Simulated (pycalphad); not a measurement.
Computed with pycalphad from the COST 507 light-alloy database (1999), at 1 atm. These are 1990s assessments: newer ones move some temperatures and phases. The system is extrapolated from its subsystems; higher-order compounds may be missing. Amounts are mole fractions of atoms. Diffusion is slow at the low end, where real alloys seldom reach equilibrium.

### Question
Give the equilibrium state of Al-1.22Cu-0.57Li-1.31Mg (at.%) at 550 K.

### Answer
fcc, fraction 0.960, with 0.13 Cu, 0.50 Li, 0.61 Mg at.%; SPHASE, fraction 0.029, with 25.0 Cu, no Li, 25.0 Mg at.%; ALCULI_TB, fraction 0.012, with 32.0 Cu, 8.0 Li, no Mg at.%.

### Question
Give the equilibrium state of Al-1.22Cu-0.57Li-1.31Mg (at.%) at 450 K.

### Answer
fcc, fraction 0.952, with 0.01 Cu, 0.40 Li, 0.31 Mg at.%; SPHASE, fraction 0.041, with 25.0 Cu, no Li, 25.0 Mg at.%; ALCULI_T1, fraction 0.008, with 25.0 Cu, 25.0 Li, no Mg at.%.

Database names, with the compositions (at.%) that they take in these runs: SPHASE: Al 50 Cu 25 Mg 25; ALCULI_TB: Al 60 Cu 32 Li 8; ALCULI_T1: Al 50 Cu 25 Li 25. An entry "none" or "no" means that the model of the phase leaves that element out.
